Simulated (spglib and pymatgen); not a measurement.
# NiSb₃ structure problem

Here is the system:

```
CELL_PARAMETERS angstrom
     -4.59273     4.59273     4.59273
      4.59273    -4.59273     4.59273
      4.59273     4.59273    -4.59273
ATOMIC_POSITIONS crystal
  Ni 0.00000 0.00000 0.50000
  Ni 0.50000 0.50000 0.50000
  Ni 0.00000 0.50000 0.00000
  Ni 0.50000 0.00000 0.00000
  Sb 0.15873 0.82178 0.66305
  Sb 0.84127 0.17822 0.33695
  Sb 0.15873 0.49568 0.33695
  Sb 0.84127 0.50432 0.66305
  Sb 0.66305 0.15873 0.82178
  Sb 0.33695 0.84127 0.17822
  Sb 0.33695 0.15873 0.49568
  Sb 0.66305 0.84127 0.50432
  Sb 0.82178 0.66305 0.15873
  Sb 0.17822 0.33695 0.84127
  Sb 0.49568 0.33695 0.15873
  Sb 0.50432 0.66305 0.84127
```

### Question
Determine the space group and list the independent atoms.

### Answer
Cubic, point group m-3, Pearson symbol cI32; the primitive cell holds 16 atoms. Sites, in one of the equivalent choices of origin:

Space group Im-3 (No. 204); a = b = c = 9.1855 Å, α = β = γ = 90.00°

```json
[
 {"atom": "Ni", "site": "8c", "symmetry": ".-3.", "x": "0.2500", "y": "0.2500", "z": "0.2500"},
 {"atom": "Sb", "site": "24g", "symmetry": "m..", "x": "0.0000", "y": "0.1587", "z": "0.3370"}
]
```

Structure: Materials Project mp-1106023, relaxed with DFT. Worked out with spglib and pymatgen to 0.01 Å.
